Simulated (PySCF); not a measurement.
Gas-phase reaction: 2 GeH2 + C2H4 → 2 GeH3 + 2 CH

Computed with PySCF and rigid-rotor harmonic-oscillator thermochemistry at 1 bar. † marks an energy on the PBE0/def2-TZVP geometry and frequencies; other levels use their own. 6-31G* has spherical d functions here. Open shells (unrestricted): GeH3 (multiplicity 2), CH (multiplicity 2, electronic degeneracy 4); the rest are closed-shell singlets. Spin-orbit splitting is ignored; it lowers the true energy and changes the entropy of CH. B3LYP is the form with VWN-RPA correlation. Ge: all electrons, no relativistic terms. GeH2, GeH3: computed as isolated molecules; such fragments, hydroxides, amides, oligomers or adducts are transient or little studied in the gas. The harmonic model lacks anharmonicity and excited electronic states, which grow with temperature; levels with a mode under 35 cm⁻¹ are left out. Warning, spin contamination: CH (PBE/def2-TZVP†, PBE0/def2-SVP†, ωB97M-V/def2-TZVP†, ωB97X-V/def2-TZVP†).

ΔH° and ΔS° at 298 K: B3LYP/6-31G* 1093 kJ, 166 J/K; PBE/def2-TZVP† 1116 kJ, 166 J/K; PBE0/def2-SVP† 1092 kJ, 166 J/K; ωB97M-V/def2-TZVP† 1083 kJ, 166 J/K; ωB97X-V/def2-TZVP† 1066 kJ, 166 J/K.

Task: With the heat capacities included, give log10 K (1 bar) at 500, 1000, 1600, 2000, 2500 K from B3LYP/6-31G*, PBE/def2-TZVP†, PBE0/def2-SVP†, ωB97M-V/def2-TZVP†, ωB97X-V/def2-TZVP†.

Result: 
| T (K) | B3LYP/6-31G* | PBE/def2-TZVP† | PBE0/def2-SVP† | ωB97M-V/def2-TZVP† | ωB97X-V/def2-TZVP† |
|---|---|---|---|---|---|
| 500 | -105.3 | -107.7 | -105.3 | -104.3 | -102.6 |
| 1000 | -47.8 | -49.0 | -47.8 | -47.3 | -46.5 |
| 1600 | -26.2 | -27.0 | -26.2 | -25.9 | -25.3 |
| 2000 | -19.0 | -19.6 | -19.0 | -18.7 | -18.3 |
| 2500 | -13.2 | -13.7 | -13.2 | -13.0 | -12.7 |
